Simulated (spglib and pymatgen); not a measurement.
## Ti$_{5}$S$_{8}$ in C2/m

Space group C2/m (No. 12); a = 11.5522 Å, b = 6.8784 Å, c = 8.2402 Å, α = γ = 90.00°, β = 133.89°

```
atom  site  symmetry       x       y       z
----  ----  --------  ------  ------  ------
Ti      4h         2  0.5000  0.2358  0.5000
Ti      4i         m  0.2556  0.0000  0.0103
Ti      2a       2/m  0.0000  0.0000  0.0000
S       4i         m  0.0410  0.5000  0.3328
S       8j         1  0.2081  0.2496  0.1695
S       4i         m  0.0361  0.0000  0.3311
```

Problem. Describe the stacking of atomic layers parallel to (110) and the surface mesh of an ideal cut.

Solution. Surface mesh 6.722 Å × 6.862 Å, angle 105.3°, area 44.49 Å². The stacking repeats (up to a lateral shift) every 5.303 Å. Layers (atoms within 0.1 Å grouped), per mesh:

| layer | height (Å) | atoms | gap to next (Å) |
|---|---|---|---|
| 1 | 0.02 | Ti2 | 1.05 |
| 2 | 1.07 | S2 | 0.44 |
| 3 | 1.52 | S2 | 1.05 |
| 4 | 2.57 | Ti2 | 1.17 |
| 5 | 3.74 | S2 | 0.21 |
| 6 | 3.95 | Ti | 0.21 |
| 7 | 4.15 | S2 | 1.17 |

The structure is the DFT-relaxed one (GGA, GGA+U or r2SCAN) of Materials Project entry mp-1208223. Analysis: spglib and pymatgen, 0.01 Å.
